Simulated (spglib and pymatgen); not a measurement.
CeGaIr: a form to analyse

This cell was written in a non-standard basis with a shifted origin.

```cif
data_Ce4Ga4Ir4
_chemical_formula_sum 'Ce4 Ga4 Ir4'
_space_group_name_H-M_alt 'P 1'
_space_group_IT_number 1
_cell_length_a 8.95889
_cell_length_b 4.36005
_cell_length_c 10.39897
_cell_angle_alpha 90.000
_cell_angle_beta 131.107
_cell_angle_gamma 119.122
loop_
_space_group_symop_operation_xyz
  'x, y, z'
loop_
_atom_site_label
_atom_site_type_symbol
_atom_site_fract_x
_atom_site_fract_y
_atom_site_fract_z
_atom_site_occupancy
Ce1 Ce 0.32667 0.24959 0.40384 1
Ce2 Ce 0.94811 0.87103 0.90384 1
Ce3 Ce 0.88399 0.30691 0.33972 1
Ce4 Ce 0.26255 0.68547 0.83972 1
Ga1 Ga 0.82123 0.74415 0.52044 1
Ga2 Ga 0.38943 0.81235 0.22312 1
Ga3 Ga 0.52391 0.94683 0.72312 1
Ga4 Ga 0.68675 0.60967 0.02044 1
Ir1 Ir 0.73466 0.15758 0.61124 1
Ir2 Ir 0.47600 0.39892 0.13232 1
Ir3 Ir 0.95492 0.37784 0.11124 1
Ir4 Ir 0.25574 0.17866 0.63232 1
```

Question: Reduce this cell to its standard setting and name the space group.

Answer: Orthorhombic, point group mmm, Pearson symbol oP12; the primitive cell holds 12 atoms. Sites, in one of the equivalent choices of origin:

Space group Pnma (No. 62); a = 6.8474 Å, b = 4.3601 Å, c = 7.8263 Å, α = β = γ = 90.00°

| atom | site | symmetry | x | y | z |
|---|---|---|---|---|---|
| Ce | 4c | .m. | 0.0321 | 0.2500 | 0.1893 |
| Ga | 4c | .m. | 0.1487 | 0.2500 | 0.5672 |
| Ir | 4c | .m. | 0.2395 | 0.7500 | 0.3899 |

The structure is the DFT-relaxed one (GGA, GGA+U or r2SCAN) of Materials Project entry mp-1213791. (spglib and pymatgen; tolerance 0.01 Å.)
